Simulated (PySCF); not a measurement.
Gas-phase reaction: 6 CH₂CO (ketene) = C₃H₆ (propylene) + 3 H₂ + 3 C₃O₂

Method: PySCF energies plus ideal-gas RRHO corrections (1 bar). Table values come from the NASA 1993 polynomials. † marks an energy on the PBE0/def2-TZVP geometry and frequencies; other levels use their own. CCSD(T) freezes the core. 6-31G* has spherical d functions here. All species are closed-shell singlets. B3LYP is the form with VWN-RPA correlation. CCSD(T) isn't extrapolated to the basis-set limit; its ΔH°(298 K) is 7.5 kJ in def2-SVP and 44.2 kJ in def2-TZVPP. The harmonic model lacks anharmonicity and excited electronic states, which grow with temperature; levels with a mode under 35 cm⁻¹ are left out. Internal rotation in C₃H₆ (propylene) is treated as a harmonic vibration of one conformer, which makes the entropy rough. Soft modes under 120 cm⁻¹ make the harmonic entropy rough for C₃O₂. The table's entry may be an old estimate for CH₂CO (ketene), C₃O₂ (not checked at source). Warning, large T1 diagnostic: C₃O₂ (CCSD(T)/def2-SVP†, CCSD(T)/def2-TZVPP†).

```json
[
 {"level": "table", "ΔH°(298 K), kJ": "25.0", "minus table": "-", "ΔG°(800 K), kJ": "-15.7"},
 {"level": "B3LYP/6-31G*", "ΔH°(298 K), kJ": "-31.9", "minus table": "-56.9", "ΔG°(800 K), kJ": "-39.8"},
 {"level": "B3LYP/def2-TZVP†", "ΔH°(298 K), kJ": "3.5", "minus table": "-21.5", "ΔG°(800 K), kJ": "-37.8"},
 {"level": "CCSD(T)/def2-SVP†", "ΔH°(298 K), kJ": "7.5", "minus table": "-17.5", "ΔG°(800 K), kJ": "-33.7"},
 {"level": "CCSD(T)/def2-TZVPP†", "ΔH°(298 K), kJ": "44.2", "minus table": "19.2", "ΔG°(800 K), kJ": "3.0"},
 {"level": "LDA/def2-TZVP†", "ΔH°(298 K), kJ": "-13.9", "minus table": "-38.9", "ΔG°(800 K), kJ": "-55.2"}
]
```
